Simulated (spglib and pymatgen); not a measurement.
Space group Fm-3m (No. 225); a = 9.037 Å, b = 9.037 Å, c = 9.037 Å, α = 90.00°, β = 90.00°, γ = 90.00°

| atom | site | symmetry | x | y | z |
|---|---|---|---|---|---|
| K | 4b | m-3m | 0.5000 | 0.5000 | 0.5000 |
| Cs | 8c | -43m | 0.2500 | 0.2500 | 0.2500 |
| Co | 4a | m-3m | 0.0000 | 0.0000 | 0.0000 |
| F | 24e | 4m.m | 0.0000 | 0.0000 | 0.2090 |

**Question.** List all atoms of the conventional cell.

**Answer.** 40 atoms, in fractional coordinates:

```tsv
atom	x	y	z
K	0.0000	0.0000	0.5000
K	0.0000	0.5000	0.0000
K	0.5000	0.0000	0.0000
K	0.5000	0.5000	0.5000
Cs	0.2500	0.2500	0.2500
Cs	0.2500	0.2500	0.7500
Cs	0.2500	0.7500	0.2500
Cs	0.2500	0.7500	0.7500
Cs	0.7500	0.2500	0.2500
Cs	0.7500	0.2500	0.7500
Cs	0.7500	0.7500	0.2500
Cs	0.7500	0.7500	0.7500
Co	0.0000	0.0000	0.0000
Co	0.0000	0.5000	0.5000
Co	0.5000	0.0000	0.5000
Co	0.5000	0.5000	0.0000
F	0.0000	0.0000	0.2090
F	0.0000	0.0000	0.7910
F	0.0000	0.2090	0.0000
F	0.0000	0.2910	0.5000
F	0.0000	0.5000	0.2910
F	0.0000	0.5000	0.7090
F	0.0000	0.7090	0.5000
F	0.0000	0.7910	0.0000
F	0.2090	0.0000	0.0000
F	0.2090	0.5000	0.5000
F	0.2910	0.0000	0.5000
F	0.2910	0.5000	0.0000
F	0.5000	0.0000	0.2910
F	0.5000	0.0000	0.7090
F	0.5000	0.2090	0.5000
F	0.5000	0.2910	0.0000
F	0.5000	0.5000	0.2090
F	0.5000	0.5000	0.7910
F	0.5000	0.7090	0.0000
F	0.5000	0.7910	0.5000
F	0.7090	0.0000	0.5000
F	0.7090	0.5000	0.0000
F	0.7910	0.0000	0.0000
F	0.7910	0.5000	0.5000
```

The structure is the DFT-relaxed one (GGA, GGA+U or r2SCAN) of Materials Project entry mp-540729. Analysis: spglib and pymatgen, 0.01 Å.
